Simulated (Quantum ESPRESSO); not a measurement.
CsRb₂ScF₆, space group Fm-3m (No. 225):

```
CELL_PARAMETERS angstrom
      0.00000     4.84296     4.84296
      4.84296     0.00000     4.84296
      4.84296     4.84296     0.00000
ATOMIC_POSITIONS crystal
  Cs 0.50000 0.50000 0.50000
  Rb 0.75000 0.75000 0.75000
  Rb 0.25000 0.25000 0.25000
  Sc 0.00000 0.00000 0.00000
  F  0.78970 0.21030 0.21030
  F  0.21030 0.78970 0.78970
  F  0.21030 0.78970 0.21030
  F  0.78970 0.21030 0.78970
  F  0.21030 0.21030 0.78970
  F  0.78970 0.78970 0.21030
```
Geometry: a computed entry of the Materials Project; it was not checked against measured cells. It is CsRb2ScF6 in Fm-3m; whether this form has been observed was not checked. Stability against distortions was not tested. The run has no spin polarisation.

```json
[
 {"site": "Cs", "Wyckoff letter": "b", "site symmetry": "m-3m"},
 {"site": "Rb", "Wyckoff letter": "c", "site symmetry": "-43m"},
 {"site": "Sc", "Wyckoff letter": "a", "site symmetry": "m-3m"},
 {"site": "F", "Wyckoff letter": "e", "site symmetry": "4mm"}
]
```

Cores are frozen. Against all-electron runs on small test molecules, this scheme's |Vzz| missed by −6 to +4 % (−29 % in KF) on F.

**Question.** Where does symmetry force the field gradient to vanish or to be axial, and what does PBE PAW (JTH datasets; density from pw.x of a modified build of Quantum ESPRESSO, gradients reconstructed from it by a script) give?

**Answer.** 
| site | by symmetry | Vzz (a.u.) | η_Q |
|---|---|---|---|
| Cs | vanishes (cubic site) | 0 | – |
| Rb | vanishes (cubic site) | 0 | – |
| Sc | vanishes (cubic site) | 0 | – |
| F | axial, η = 0 (an axis of order 3 or more) | 0.133 | 0.00 |
